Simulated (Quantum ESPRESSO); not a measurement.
Output of a Quantum ESPRESSO run (abridged):

```
     G-vector sticks info
     --------------------
     sticks:   dense  smooth     PW     G-vecs:    dense   smooth      PW
     Sum        6607    5285   1411               243929   174553   23943

     bravais-lattice index     =            0
     lattice parameter (alat)  =      32.7730  a.u.
     unit-cell volume          =    5104.6763 (a.u.)^3
     number of atoms/cell      =           28
     number of atomic types    =            4
     number of electrons       =       192.00
     number of Kohn-Sham states=          115
     kinetic-energy cutoff     =      40.0000  Ry
     charge density cutoff     =     200.0000  Ry
     scf convergence threshold =      1.0E-10
     mixing beta               =       0.4000
     number of iterations used =            8  plain     mixing
     Exchange-correlation=  SLA  PZ   NOGX NOGC
                           (   1   1   0   0   0   0   0)

     crystal axes: (cart. coord. in units of alat)
               a(1) = (   1.000000   0.000000   0.000000 )
               a(2) = (   0.000000   0.386151   0.000000 )
               a(3) = (   0.000000   0.000000   0.375547 )

     reciprocal axes: (cart. coord. in units 2 pi/alat)
               b(1) = (  1.000000  0.000000  0.000000 )
               b(2) = (  0.000000  2.589661  0.000000 )
               b(3) = (  0.000000  0.000000  2.662782 )

     ./sr_lda_v1.uspp.F.UPF
     Pseudo is Ultrasoft + core correction, Zval = 10.0
     Using radial grid of  883 points,  6 beta functions with:
     Q(r) pseudized with  6 coefficients,  rinner =    1.400   1.400   1.400
                                                       1.400   1.400

     ./rb_lda_v1.uspp.F.UPF
     Pseudo is Ultrasoft + core correction, Zval =  9.0
     Using radial grid of  881 points,  6 beta functions with:
     Q(r) pseudized with  8 coefficients,  rinner =    1.900   1.900   1.900
                                                       1.900   1.900

   [... lines left out ...]
         4        Sr     tau(   4) = (   0.4786870   0.0945626   0.2973965  )
         5        Rb     tau(   5) = (   0.7122750   0.1003471   0.1920480  )
         6        Rb     tau(   6) = (   0.7866920   0.2818203   0.3709601  )
   [... 17 lines left out ...]
        24        S      tau(  24) = (   0.6169430   0.3796304   0.3377764  )
        25        S      tau(  25) = (   0.6556910   0.2918845   0.1812135  )
        26        S      tau(  26) = (   0.8361280   0.0944012   0.3637278  )
        27        S      tau(  27) = (   0.1602630   0.2883752   0.0111703  )
        28        S      tau(  28) = (   0.3435750   0.0994045   0.1956341  )

     number of k points=     2  Marzari-Vanderbilt smearing, width (Ry)=  0.0100
                       cart. coord. in units 2pi/alat
        k(    1) = (  -0.5000000   0.6474152   0.6656955), wk =   1.0000000
        k(    2) = (   0.5000000  -0.6474152   0.6656955), wk =   1.0000000

     Dense  grid:   243929 G-vectors     FFT dimensions: ( 150,  60,  60)

     Smooth grid:   174553 G-vectors     FFT dimensions: ( 135,  54,  50)

     Initial potential from superposition of free atoms

     starting charge     189.8732, renormalised to     192.0000

     negative rho (up, down):  5.190E-01 0.000E+00
     Self-consistent Calculation

     iteration #  1     ecut=    40.00 Ry     beta= 0.40
     Davidson diagonalization with overlap
     ethr =  1.00E-02,  avg # of iterations =  3.5

     Threshold (ethr) on eigenvalues was too large:
     Diagonalizing with lowered threshold

     Davidson diagonalization with overlap
     ethr =  7.49E-04,  avg # of iterations =  2.0

     negative rho (up, down):  5.161E-01 0.000E+00

     total energy              =    -943.66774991 Ry
     estimated scf accuracy    <       1.40293408 Ry

     iteration #  2     ecut=    40.00 Ry     beta= 0.40
     Davidson diagonalization with overlap
     ethr =  7.31E-04,  avg # of iterations =  2.0

     negative rho (up, down):  5.177E-01 0.000E+00

     total energy              =    -943.88868472 Ry
     estimated scf accuracy    <       0.19882671 Ry

     iteration #  3     ecut=    40.00 Ry     beta= 0.40
     Davidson diagonalization with overlap
     ethr =  1.04E-04,  avg # of iterations = 12.0

     negative rho (up, down):  5.202E-01 0.000E+00

     total energy              =    -943.92260164 Ry
     estimated scf accuracy    <       0.04114300 Ry

   [... 10 blocks of this kind left out ...]

     iteration # 14     ecut=    40.00 Ry     beta= 0.40
     Davidson diagonalization with overlap
     ethr =  8.80E-13,  avg # of iterations =  5.0

     negative rho (up, down):  5.225E-01 0.000E+00

     total energy              =    -943.92891353 Ry
     estimated scf accuracy    <          2.7E-10 Ry

     iteration # 15     ecut=    40.00 Ry     beta= 0.40
     Davidson diagonalization with overlap
     ethr =  1.39E-13,  avg # of iterations =  6.0

     negative rho (up, down):  5.225E-01 0.000E+00
     End of self-consistent calculation

          k =-0.5000 0.6474 0.6657 ( 21806 PWs)   bands (ev):

   -29.6726 -29.6024 -29.4574 -29.2897 -21.7324 -21.5789 -21.4646 -21.3818
   -12.0183 -11.8980 -11.8011 -11.7471 -11.7448 -11.7303 -11.6668 -11.6568
   -11.6024 -11.5114 -11.4688 -11.3907 -11.3070 -10.9245 -10.6688 -10.5649
    -8.2479  -8.1298  -8.0897  -7.8051  -7.7184  -7.6432  -7.4765  -7.4490
    -7.3975  -7.3540  -7.2518  -7.1427  -5.8757  -5.8428  -5.8183  -5.7321
    -5.6859  -5.6694  -5.6225  -5.5792  -5.5599  -5.5269  -5.4985  -5.4504
    -3.2994  -3.1898  -2.8889  -2.7806  -0.7163  -0.6417  -0.5780  -0.4586
    -0.3944  -0.3737  -0.2812  -0.2643  -0.1470  -0.1210  -0.0625   0.1445
     1.4602   1.5849   1.8359   1.9377   1.9820   2.0942   2.1822   2.2717
     2.3900   2.4321   2.5205   2.5648   2.6285   2.7352   2.8138   2.8739
     2.9257   3.0957   3.1307   3.1749   3.3794   3.3979   3.5285   3.5967
     3.6215   3.7531   3.7701   3.8239   3.9017   3.9195   4.0808   4.1160
     7.0418   7.2232   7.5005   7.6557   7.7571   7.8532   8.1222   8.2086
     8.3437   8.3980   8.4846   8.6498   8.7042   8.7992   8.8352   8.9851
     9.0272   9.1555   9.2668

          k = 0.5000-0.6474 0.6657 ( 21806 PWs)   bands (ev):

   -29.6726 -29.6024 -29.4574 -29.2897 -21.7324 -21.5789 -21.4646 -21.3818
   -12.0249 -11.8896 -11.8045 -11.7461 -11.7374 -11.7253 -11.6719 -11.6656
   -11.5993 -11.5218 -11.4603 -11.3853 -11.3117 -10.9230 -10.6659 -10.5693
    -8.2470  -8.1334  -8.0879  -7.8048  -7.7176  -7.6418  -7.4574  -7.4277
    -7.4120  -7.3780  -7.2631  -7.1352  -5.8761  -5.8433  -5.8135  -5.7370
    -5.6842  -5.6706  -5.6224  -5.5755  -5.5687  -5.5225  -5.4977  -5.4510
    -3.2890  -3.1902  -2.8932  -2.7843  -0.7052  -0.6417  -0.5635  -0.4518
    -0.4189  -0.3553  -0.2779  -0.2634  -0.1815  -0.1186  -0.0789   0.1520
     1.4834   1.5777   1.8110   1.9520   1.9926   2.0898   2.1711   2.2576
     2.3485   2.4392   2.5017   2.5616   2.6553   2.7631   2.8325   2.9107
     3.0063   3.0694   3.1400   3.1709   3.3016   3.4019   3.5114   3.5593
     3.6059   3.7316   3.7842   3.8129   3.9429   3.9895   4.0536   4.1191
   [... lines left out ...]
     the Fermi energy is     5.4194 ev
!    total energy              =    -943.92891353 Ry
   [... lines left out ...]

     negative rho (up, down):  5.225E-01 0.000E+00

     Forces acting on atoms (cartesian axes, Ry/au):

     atom    1 type  1   force =    -0.00454702    0.00511917   -0.01641256
     atom    2 type  1   force =    -0.01436895   -0.00564446   -0.00501844
     atom    3 type  1   force =    -0.01764248    0.00390018    0.00292268
     atom    4 type  1   force =     0.01265344   -0.00421762    0.00021465
     atom    5 type  2   force =     0.00121774   -0.00370136    0.00026774
     atom    6 type  2   force =     0.01084672    0.00662477    0.00636466
   [... 17 lines left out ...]
     atom   24 type  4   force =     0.03288089    0.08301169    0.07045879
     atom   25 type  4   force =     0.13838484    0.00433831   -0.20317281
     atom   26 type  4   force =    -0.00283412   -0.00369906   -0.00229632
     atom   27 type  4   force =     0.04506990   -0.00258183    0.04138215
     atom   28 type  4   force =    -0.07814006    0.00577974    0.11480623

     Total force =     0.444955     Total SCF correction =     0.000014

     negative rho (up, down):  5.225E-01 0.000E+00
          total   stress  (Ry/bohr**3)                   (kbar)     P=        4.89
   0.00006551  -0.00000810  -0.00010177            9.64       -1.19      -14.97
  -0.00000810  -0.00008845   0.00005519           -1.19      -13.01        8.12
  -0.00010177   0.00005519   0.00012267          -14.97        8.12       18.04

   JOB DONE.
```

**Question.** Reconstruct the input of this run.

**Answer.** Other spellings and defaults could give the same log, and not every line can be read from it. The input that was run (DFT, LDA (PZ), plane waves, GBRV 1.5 ultrasoft (LDA) pseudopotentials):

```fortran
&control
 calculation = 'scf'
 outdir = './out'
 pseudo_dir = './'
 tprnfor = .true.
 tstress = .true.
/
&system
 ibrav = 0
 nat = 28
 ntyp = 4
 ecutwfc = 40
 ecutrho = 200
 occupations = 'smearing'
 smearing = 'marzari-vanderbilt'
 degauss = 0.0099958
/
&electrons
 conv_thr = 1.0d-10
 mixing_beta = 0.4
/
ATOMIC_SPECIES
Sr    87.6200  sr_lda_v1.uspp.F.UPF
Rb    85.4678  rb_lda_v1.uspp.F.UPF
P     30.9738  p_lda_v1.5.uspp.F.UPF
S     32.0600  s_lda_v1.4.uspp.F.UPF
ATOMIC_POSITIONS crystal
Sr    0.5182320000    0.7358740000    0.2219660000
Sr    0.9786780000    0.2595190000    0.7184270000
Sr    0.0219260000    0.7554200000    0.2905270000
Sr    0.4786870000    0.2448850000    0.7919020000
Rb    0.7122750000    0.2598650000    0.5113820000
Rb    0.7866920000    0.7298190000    0.9877860000
Rb    0.2116750000    0.2262950000    0.0043240000
Rb    0.2965380000    0.7502940000    0.4889590000
P     0.6043910000    0.7509160000    0.7264550000
P     0.9032340000    0.2521970000    0.2233600000
P     0.1014040000    0.7473170000    0.7750560000
P     0.4008100000    0.2621990000    0.2755370000
S     0.4893680000    0.7660170000    0.6669890000
S     0.0127820000    0.2564380000    0.1636320000
S     0.9810710000    0.7321730000    0.8426640000
S     0.5195440000    0.2468520000    0.3342110000
S     0.6229800000    0.5049670000    0.8872550000
S     0.8810120000    0.4982400000    0.3950520000
S     0.1222020000    1.0163740000    0.5964440000
S     0.3753810000    0.0110130000    0.0987390000
S     0.3756130000    0.4905740000    0.0815620000
S     0.1087700000    0.5042450000    0.6017630000
S     0.8841350000    0.0108280000    0.4148500000
S     0.6169430000    0.9831140000    0.8994250000
S     0.6556910000    0.7558820000    0.4825320000
S     0.8361280000    0.2444670000    0.9685280000
S     0.1602630000    0.7467940000    0.0297440000
S     0.3435750000    0.2574240000    0.5209310000
K_POINTS automatic
1 2 2  1 1 1
CELL_PARAMETERS angstrom
  17.3427000000     0.0000000000     0.0000000000
   0.0000000000     6.6969000000     0.0000000000
   0.0000000000     0.0000000000     6.5130000000
```

The starting cell comes from a database of published, mostly measured structures (it also holds non-ambient and calculated ones), without a prior relaxation at this level. Its atoms were displaced at random from the sites of space group no. 62. Forces in this geometry exceed 1 eV/Å.
